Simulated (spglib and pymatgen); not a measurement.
Space group P6₃/mcm (No. 193); a = 8.8223 Å, b = 8.8223 Å, c = 5.9561 Å, α = 90.00°, β = 90.00°, γ = 120.00°

```
atom  site  symmetry       x       y       z
----  ----  --------  ------  ------  ------
Zr      4d       3.2  0.3333  0.6667  0.0000
Zr      6g       m2m  0.2662  0.2662  0.2500
Al      2b      -3.m  0.0000  0.0000  0.0000
Pb      6g       m2m  0.6135  0.6135  0.2500
```

Which lines does a powder of this crystal give with neutron radiation (λ = 1.5401 Å)?

Simulated powder pattern, neutron, λ = 1.5401 Å (kinematic, ideal powder, no thermal factors, coherent scattering alone; the 30 strongest lines at most, above 1 %, up to 2θ = 90°):

| 2θ (°) | d (Å) | I/Imax (%) | hkl |
|---|---|---|---|
| 29.97 | 2.978 | 16 | (0002) |
| 30.93 | 2.888 | 8.8 | (2 1 -3 0) |
| 34.48 | 2.598 | 80 | (2 1 -3 1) |
| 35.20 | 2.547 | 83 | (3 0 -3 0) |
| 36.36 | 2.468 | 100 | (1 1 -2 2) |
| 45.38 | 1.996 | 33 | (3 1 -4 1) |
| 46.89 | 1.936 | 7.3 | (3 0 -3 2) |
| 51.50 | 1.772 | 35 | (2 2 -4 2) |
| 54.51 | 1.682 | 19 | (3 2 -5 1) |
| 56.16 | 1.636 | 34 | (2 1 -3 3) |
| 60.52 | 1.528 | 7.3 | (5 0 -5 0) |
| 62.28 | 1.489 | 20 | (0004) |
| 63.92 | 1.455 | 27 | (4 1 -5 2) |
| 64.21 | 1.449 | 19 | (3 1 -4 3) |
| 64.46 | 1.444 | 12 | (4 2 -6 0) |
| 66.56 | 1.403 | 33 | (4 2 -6 1) |
| 69.00 | 1.360 | 21 | (5 0 -5 2) |
| 70.32 | 1.337 | 25 | (5 1 -6 1) |
| 71.75 | 1.314 | 13 | (3 2 -5 3) |
| 72.70 | 1.299 | 8.6 | (4 2 -6 2) |
| 73.60 | 1.285 | 50 | (3 0 -3 4) |
| 78.01 | 1.223 | 7.3 | (5 2 -7 0) |
| 79.97 | 1.198 | 7.9 | (5 2 -7 1) |
| 82.25 | 1.171 | 8.0 | (6 0 -6 2) |
| 82.51 | 1.168 | 25 | (4 2 -6 3) |
| 84.67 | 1.143 | 8.5 | (6 1 -7 1) |
| 85.76 | 1.132 | 9.4 | (5 2 -7 2) |
| 86.03 | 1.129 | 20 | (5 1 -6 3) |
| 88.74 | 1.101 | 19 | (2 1 -3 5) |
| 89.74 | 1.091 | 10 | (5 3 -8 0)+(7 0 -7 0) |

Coordinates from mp-1106219 of the Materials Project (computed, not measured). By spglib and pymatgen, symprec 0.01 Å.
